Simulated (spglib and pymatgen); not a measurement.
Li(CrS₂)₂ structure problem

The cell below is in an arbitrary setting: basis, origin, orientation and order of atoms are not standard.

```xyz
7
Lattice="-5.5193 2.4244 -0.0361 4.9768 -3.6772 -5.7012 -0.7998 -1.7912 6.5289" Properties=species:S:1:pos:R:3 pbc="T T T"
Cr    -2.2833    -0.9240     5.1695
Cr    -1.8833    -0.0285     1.9051
Li    -5.0429     0.2882     5.1515
S     -3.3033     0.0989    -0.0128
S     -1.0058    -1.4086    -1.9142
S     -3.6889    -0.8023     3.2542
S     -1.4201    -2.2986     1.3476
```

Q: Determine the space group and list the independent atoms.

A: Monoclinic, point group 2/m, Pearson symbol mP7; the primitive cell holds 7 atoms. Sites, in one of the equivalent choices of origin:

Space group P2/m (No. 10); a = 5.897 Å, b = 3.420 Å, c = 6.028 Å, α = γ = 90.00°, β = 90.26°

| atom | site | symmetry | x | y | z |
|---|---|---|---|---|---|
| Li | 1d | 2/m | 0.5000 | 0.0000 | 0.0000 |
| Cr | 1f | 2/m | 0.0000 | 0.5000 | 0.5000 |
| Cr | 1g | 2/m | 0.5000 | 0.0000 | 0.5000 |
| S | 2m | m | 0.1676 | 0.0000 | 0.7220 |
| S | 2n | m | 0.3329 | 0.5000 | 0.2754 |

Coordinates from mp-1238817 of the Materials Project (computed, not measured). Analysis: spglib and pymatgen, 0.01 Å.
